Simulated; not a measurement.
Dissociation curve of NaH, singlet.

Methods: RKS-PBE = restricted PBE/aug-cc-pVQZ; UKS-PBE = unrestricted PBE/aug-cc-pVQZ; RKS-CAM-B3LYP = restricted CAM-B3LYP/aug-cc-pVQZ; FCI = unnamed code with full CI/aug-cc-pVQZ, frozen core.

Energies relative to the lowest point of each curve near equilibrium, in mEh; the last columns give the error against full CI:

```json
[
 {"R / Å": "1.41", "RKS-PBE": "36.1", "UKS-PBE": "36.1", "RKS-CAM-B3LYP": "34.5", "FCI": "41.5", "RKS-PBE − FCI": "-5.4", "UKS-PBE − FCI": "-5.4", "RKS-CAM-B3LYP − FCI": "-7.0"},
 {"R / Å": "1.53", "RKS-PBE": "17.5", "UKS-PBE": "17.5", "RKS-CAM-B3LYP": "16.1", "FCI": "20.9", "RKS-PBE − FCI": "-3.4", "UKS-PBE − FCI": "-3.4", "RKS-CAM-B3LYP − FCI": "-4.9"},
 {"R / Å": "1.64", "RKS-PBE": "7.4", "UKS-PBE": "7.4", "RKS-CAM-B3LYP": "6.3", "FCI": "9.5", "RKS-PBE − FCI": "-2.1", "UKS-PBE − FCI": "-2.1", "RKS-CAM-B3LYP − FCI": "-3.2"},
 {"R / Å": "1.70", "RKS-PBE": "4.0", "UKS-PBE": "4.0", "RKS-CAM-B3LYP": "3.1", "FCI": "5.5", "RKS-PBE − FCI": "-1.5", "UKS-PBE − FCI": "-1.5", "RKS-CAM-B3LYP − FCI": "-2.4"},
 {"R / Å": "1.76", "RKS-PBE": "1.8", "UKS-PBE": "1.8", "RKS-CAM-B3LYP": "1.2", "FCI": "2.8", "RKS-PBE − FCI": "-1.0", "UKS-PBE − FCI": "-1.0", "RKS-CAM-B3LYP − FCI": "-1.6"},
 {"R / Å": "1.82", "RKS-PBE": "0.5", "UKS-PBE": "0.5", "RKS-CAM-B3LYP": "0.2", "FCI": "1.0", "RKS-PBE − FCI": "-0.5", "UKS-PBE − FCI": "-0.5", "RKS-CAM-B3LYP − FCI": "-0.9"},
 {"R / Å": "1.89", "RKS-PBE": "0.0", "UKS-PBE": "0.0", "RKS-CAM-B3LYP": "0.0", "FCI": "0.1", "RKS-PBE − FCI": "-0.1", "UKS-PBE − FCI": "-0.1", "RKS-CAM-B3LYP − FCI": "-0.1"},
 {"R / Å": "1.93", "RKS-PBE": "0.1", "UKS-PBE": "0.1", "RKS-CAM-B3LYP": "0.3", "FCI": "0.0", "RKS-PBE − FCI": "0.1", "UKS-PBE − FCI": "0.1", "RKS-CAM-B3LYP − FCI": "0.3"},
 {"R / Å": "1.98", "RKS-PBE": "0.6", "UKS-PBE": "0.6", "RKS-CAM-B3LYP": "1.0", "FCI": "0.2", "RKS-PBE − FCI": "0.3", "UKS-PBE − FCI": "0.3", "RKS-CAM-B3LYP − FCI": "0.8"},
 {"R / Å": "2.07", "RKS-PBE": "2.2", "UKS-PBE": "2.2", "RKS-CAM-B3LYP": "3.2", "FCI": "1.5", "RKS-PBE − FCI": "0.7", "UKS-PBE − FCI": "0.7", "RKS-CAM-B3LYP − FCI": "1.7"},
 {"R / Å": "2.22", "RKS-PBE": "6.4", "UKS-PBE": "6.4", "RKS-CAM-B3LYP": "8.3", "FCI": "5.4", "RKS-PBE − FCI": "1.1", "UKS-PBE − FCI": "1.1", "RKS-CAM-B3LYP − FCI": "2.9"},
 {"R / Å": "2.37", "RKS-PBE": "11.9", "UKS-PBE": "11.9", "RKS-CAM-B3LYP": "14.7", "FCI": "10.5", "RKS-PBE − FCI": "1.3", "UKS-PBE − FCI": "1.3", "RKS-CAM-B3LYP − FCI": "4.1"},
 {"R / Å": "2.53", "RKS-PBE": "18.3", "UKS-PBE": "18.3", "RKS-CAM-B3LYP": "22.2", "FCI": "16.8", "RKS-PBE − FCI": "1.5", "UKS-PBE − FCI": "1.5", "RKS-CAM-B3LYP − FCI": "5.3"},
 {"R / Å": "2.85", "RKS-PBE": "31.4", "UKS-PBE": "31.4", "RKS-CAM-B3LYP": "37.5", "FCI": "29.8", "RKS-PBE − FCI": "1.6", "UKS-PBE − FCI": "1.6", "RKS-CAM-B3LYP − FCI": "7.7"},
 {"R / Å": "3.13", "RKS-PBE": "42.0", "UKS-PBE": "41.5", "RKS-CAM-B3LYP": "50.4", "FCI": "40.4", "RKS-PBE − FCI": "1.6", "UKS-PBE − FCI": "1.0", "RKS-CAM-B3LYP − FCI": "9.9"},
 {"R / Å": "3.45", "RKS-PBE": "52.7", "UKS-PBE": "50.1", "RKS-CAM-B3LYP": "63.7", "FCI": "50.8", "RKS-PBE − FCI": "1.9", "UKS-PBE − FCI": "-0.7", "RKS-CAM-B3LYP − FCI": "12.9"},
 {"R / Å": "3.78", "RKS-PBE": "61.8", "UKS-PBE": "56.4", "RKS-CAM-B3LYP": "75.6", "FCI": "58.9", "RKS-PBE − FCI": "2.9", "UKS-PBE − FCI": "-2.6", "RKS-CAM-B3LYP − FCI": "16.7"},
 {"R / Å": "4.19", "RKS-PBE": "70.8", "UKS-PBE": "61.6", "RKS-CAM-B3LYP": "88.1", "FCI": "65.5", "RKS-PBE − FCI": "5.3", "UKS-PBE − FCI": "-3.9", "RKS-CAM-B3LYP − FCI": "22.6"},
 {"R / Å": "4.63", "RKS-PBE": "77.9", "UKS-PBE": "65.0", "RKS-CAM-B3LYP": "98.8", "FCI": "69.0", "RKS-PBE − FCI": "8.9", "UKS-PBE − FCI": "-4.0", "RKS-CAM-B3LYP − FCI": "29.8"},
 {"R / Å": "5.15", "RKS-PBE": "83.8", "UKS-PBE": "67.3", "RKS-CAM-B3LYP": "108.7", "FCI": "70.7", "RKS-PBE − FCI": "13.1", "UKS-PBE − FCI": "-3.4", "RKS-CAM-B3LYP − FCI": "38.0"},
 {"R / Å": "5.66", "RKS-PBE": "87.8", "UKS-PBE": "67.9", "RKS-CAM-B3LYP": "116.1", "FCI": "71.3", "RKS-PBE − FCI": "16.5", "UKS-PBE − FCI": "-3.4", "RKS-CAM-B3LYP − FCI": "44.8"},
 {"R / Å": "6.69", "RKS-PBE": "92.3", "UKS-PBE": "68.0", "RKS-CAM-B3LYP": "126.4", "FCI": "71.6", "RKS-PBE − FCI": "20.7", "UKS-PBE − FCI": "-3.6", "RKS-CAM-B3LYP − FCI": "54.8"},
 {"R / Å": "7.53", "RKS-PBE": "94.2", "UKS-PBE": "68.0", "RKS-CAM-B3LYP": "131.7", "FCI": "71.6", "RKS-PBE − FCI": "22.6", "UKS-PBE − FCI": "-3.7", "RKS-CAM-B3LYP − FCI": "60.1"}
]
```

RKS-PBE is furthest from FCI at 7.53 (22.6 mEh, above); its mean absolute error over the points is 5.0 mEh.

UKS-PBE is furthest from FCI at 1.41 (-5.4 mEh, below); its mean absolute error over the points is 2.0 mEh.

RKS-CAM-B3LYP is furthest from FCI at 7.53 (60.1 mEh, above); its mean absolute error over the points is 14.5 mEh.

The restricted form behind RKS-PBE, RKS-CAM-B3LYP keeps the bonding electrons paired and can't separate into open-shell fragments. The unrestricted determinant behind UKS-PBE is spin-contaminated at 3.13 to 7.53 Å (<S²> up to 1.0, against 0.00 for a pure singlet).
